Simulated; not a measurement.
Reaction (SMILES): C=C1CC1 -> [CH]=C1CC1 + H atom (the C-H bond breaks)

Property: bond dissociation energy (enthalpy at 298 K), in kcal/mol. Terms: spin-orbit terms left out; no dispersion term unless named; LANL2DZ all-electron up to Ne; 6-311+G** with 5d; six Cartesian d functions in 6-31G* and its kin unless marked 5d; UHF or UKS for open shells; non-relativistic. First-principles rows: single points at B3LYP-D3(BJ) geometries, with unscaled harmonic terms from B3LYP/6-31G* at its own minima.

| level | program | bond dissociation energy (enthalpy at 298 K) (kcal/mol) |
|---|---|---|
| PBE/STO-3G | unnamed code | 131.5 |
| PBE/3-21G | unnamed code | 106.3 |
| PBE/LANL2DZ | unnamed code | 106.0 |
| PBE/6-31G* | unnamed code | 104.8 |
| PBE/def2-SVP | unnamed code | 103.8 |
| PBE/6-311+G** | unnamed code | 103.4 |
| PBE/def2-TZVPD | unnamed code | 103.3 |

No value to compare with is used here. The 6 habitual levels span 103.4 (PBE/6-311+G**) to 131.5 kcal/mol (PBE/STO-3G); PBE/def2-TZVPD gives 103.3.

The sets are all those run for this method; runs whose electronic state is in doubt are left out.
